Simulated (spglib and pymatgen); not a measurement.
# Nb$_{3}$AlC$_{2}$ in P6₃/mmc

Space group P6₃/mmc (No. 194); a = b = 3.133 Å, c = 19.202 Å, α = β = 90.00°, γ = 120.00°

```tsv
atom	site	symmetry	x	y	z
Al	2b	-6m2	0.0000	0.0000	0.2500
Nb	4f	3m.	0.6667	0.3333	0.1338
Nb	2a	-3m.	0.0000	0.0000	0.0000
C	4f	3m.	0.3333	0.6667	0.0695
```

Describe the stacking of atomic layers parallel to (110) and the surface mesh of an ideal cut.

Surface mesh 5.427 Å × 19.202 Å, angle 90.0°, area 104.21 Å². The stacking repeats (up to a lateral shift) every 1.567 Å. Layers (atoms within 0.1 Å grouped), per mesh:

| layer | height (Å) | atoms | gap to next (Å) |
|---|---|---|---|
| 1 | 0.00 | Al2 Nb6 C4 | 1.57 |

Coordinates from mp-996161 of the Materials Project (computed, not measured). (spglib and pymatgen; tolerance 0.01 Å.)
